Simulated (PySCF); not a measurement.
Gas-phase reaction: 3 InI + 3 ICl ⇌ 2 InI3 + InCl3

Energies from PySCF, thermal terms from the rigid-rotor harmonic-oscillator model, ideal gas at 1 bar. † marks an energy on the PBE0/def2-TZVP geometry and frequencies; other levels use their own. CCSD(T) freezes the core. All species are closed-shell singlets. B3LYP is the form with VWN-RPA correlation. I, In: scalar-relativistic def2 core potential, no spin-orbit coupling. CCSD(T) isn't extrapolated to the basis-set limit; its ΔH°(298 K) is -802.5 kJ in def2-SVP and -746.7 kJ in def2-TZVPP. The harmonic model lacks anharmonicity and excited electronic states, which grow with temperature; levels with a mode under 35 cm⁻¹ are left out. Soft modes under 120 cm⁻¹ make the harmonic entropy rough for InI3, InCl3.

```json
[
 {"level": "B3LYP/def2-TZVP†", "ΔE electronic, kJ": "-612", "ΔH°(298 K), kJ": "-604", "ΔS°(298 K), J/K": "-405", "ΔG°(1800 K), kJ": "84"},
 {"level": "CCSD(T)/def2-SVP†", "ΔE electronic, kJ": "-811", "ΔH°(298 K), kJ": "-802", "ΔS°(298 K), J/K": "-405", "ΔG°(1800 K), kJ": "-115"},
 {"level": "HF/def2-TZVP†", "ΔE electronic, kJ": "-777", "ΔH°(298 K), kJ": "-769", "ΔS°(298 K), J/K": "-405", "ΔG°(1800 K), kJ": "-81"},
 {"level": "PBE/def2-SVP", "ΔE electronic, kJ": "-674", "ΔH°(298 K), kJ": "-665", "ΔS°(298 K), J/K": "-401", "ΔG°(1800 K), kJ": "15"},
 {"level": "PBE0/def2-SVP†", "ΔE electronic, kJ": "-750", "ΔH°(298 K), kJ": "-742", "ΔS°(298 K), J/K": "-405", "ΔG°(1800 K), kJ": "-54"},
 {"level": "ωB97M-V/def2-TZVP†", "ΔE electronic, kJ": "-743", "ΔH°(298 K), kJ": "-735", "ΔS°(298 K), J/K": "-405", "ΔG°(1800 K), kJ": "-47"},
 {"level": "ωB97X-V/def2-TZVP†", "ΔE electronic, kJ": "-771", "ΔH°(298 K), kJ": "-763", "ΔS°(298 K), J/K": "-405", "ΔG°(1800 K), kJ": "-75"}
]
```
ΔH° is lowest at CCSD(T)/def2-SVP† and highest at B3LYP/def2-TZVP†. No reference value is set beside these.
